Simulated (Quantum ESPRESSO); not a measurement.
**K₂SO₄: field gradients at the nuclei**

```xyz
28
Lattice="7.4296 0.0000 0.0000 0.0000 5.7367 0.0000 0.0000 0.0000 10.0158" Properties=species:S:1:pos:R:3 pbc="T T T"
K      3.7792     4.3025     2.0318
K      3.6504     1.4342     7.9840
K      7.3652     1.4342     7.0397
K      0.0644     4.3025     2.9761
K      1.2645     1.4342     0.8784
K      6.1651     4.3025     9.1374
K      2.4503     4.3025     5.8863
K      4.9793     1.4342     4.1295
S      5.4358     1.4342     0.8093
S      1.9938     4.3025     9.2065
S      5.7086     4.3025     5.8172
S      1.7210     1.4342     4.1986
O      1.4899     5.5103     8.5124
O      5.9397     0.2264     1.5034
O      2.2249     0.2264     3.5045
O      5.2047     5.5103     6.5113
O      5.2047     3.0948     6.5113
O      2.2249     2.6419     3.5045
O      5.9397     2.6419     1.5034
O      1.4899     3.0948     8.5124
O      5.9562     1.4342     9.4340
O      1.4734     4.3025     0.5818
O      5.1882     4.3025     4.4261
O      2.2414     1.4342     5.5897
O      7.1808     4.3025     5.8200
O      0.2488     1.4342     4.1958
O      3.9636     1.4342     0.8121
O      3.4660     4.3025     9.2037
```
Geometry: a computed entry of the Materials Project; it was not checked against measured cells. It is K2SO4 in Pnma; whether this form has been observed was not checked. Stability against distortions was not tested. Forces on the atoms reach 0.87 eV/Å at this level.

Convention: |Vzz| is the largest principal value, η_Q = (Vxx − Vyy)/Vzz, |C_Q| = |eQVzz/h|. Cores are frozen. Against all-electron runs on small test molecules, this scheme's |Vzz| missed by +10 % on K, −3 % on S, −2 to +6 % on O. The structure is static (0 K, no zero-point motion).

Quadrupole moments taken as inputs (sizes, barn, from the tables of PySCF and pymatgen): ³⁹K 0.0585, ³³S 0.0678, ¹⁷O 0.0256.

Question: What do the calculations give at each independent site (field gradients by a PBE PAW density (pw.x of a modified build of Quantum ESPRESSO, JTH datasets) with the all-electron reconstruction of Petrilli and co-workers, 22.5 Ha, k-mesh 3×4×3 through Γ)?

Answer: 
| site | site symmetry | Vzz (a.u.) | η_Q | ∣C_Q∣ (MHz) |
|---|---|---|---|---|
| K1 (atoms 1, 2, 3, 4) | m | -0.092 | 0.85 | 1.27 (³⁹K) |
| K2 (atoms 5, 6, 7, 8) | m | 0.075 | 0.09 | 1.03 (³⁹K) |
| S (atoms 9, 10, 11, 12) | m | -0.057 | 0.50 | 0.91 (³³S) |
| O1 (atoms 13, 14, 15, 16, 17, 18, …) | 1 | 1.301 | 0.03 | 7.83 (¹⁷O) |
| O2 (atoms 21, 22, 23, 24) | m | 1.320 | 0.01 | 7.94 (¹⁷O) |
| O3 (atoms 25, 26, 27, 28) | m | 1.312 | 0.04 | 7.89 (¹⁷O) |
